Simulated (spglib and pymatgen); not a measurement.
**Sr$_{3}$V$_{2}$O$_{8}$: one structure**

A powder of Sr₃V₂O₈ is trigonal.

Simulated powder pattern, Mo Kα, λ = 0.71073 Å (kinematic, ideal powder, no thermal factors, no anomalous dispersion; the 18 strongest lines at most, above 1 %, up to 2θ = 45°):

| 2θ (°) | I/Imax (%) |
|---|---|
| 13.14 | 97 |
| 14.53 | 100 |
| 17.28 | 8.6 |
| 18.66 | 9.7 |
| 19.64 | 51 |
| 21.99 | 34 |
| 24.52 | 37 |
| 25.31 | 21 |
| 26.46 | 15 |
| 29.30 | 22 |
| 30.32 | 25 |
| 32.24 | 16 |
| 34.08 | 18 |
| 36.94 | 13 |
| 38.57 | 8.9 |
| 39.10 | 10 |
| 40.16 | 10 |
| 42.67 | 7.8 |

Question: Assign Miller indices and find the cell.

Answer: Centring R, a = b = 5.620 Å, c = 20.166 Å, α = β = 90.00°, γ = 120.00°. Lines: 13.14° (0 1 -1 5), 14.53° (1 1 -2 0), 17.28° (2 0 -2 2), 18.66° (0 2 -2 4), 19.64° (2 0 -2 5), 21.99° (1 0 -1 10), 24.52° (1 2 -3 5), 25.31° (3 0 -3 0), 26.46° (0 2 -2 10), 29.30° (2 2 -4 0), 30.32° (2 1 -3 10), 32.24° (3 1 -4 5), 34.08° (1 1 -2 15), 36.94° (1 3 -4 10), 38.57° (2 3 -5 5), 39.10° (4 1 -5 0), 40.16° (0 3 -3 15)+(3 0 -3 15), 42.67° (3 2 -5 10). The structure behind the pattern has space group R-3m, hexagonal axes (No. 166); the lines alone need not fix it.

The structure is the DFT-relaxed one (GGA, GGA+U or r2SCAN) of Materials Project entry mp-19386. Worked out with spglib and pymatgen to 0.01 Å.
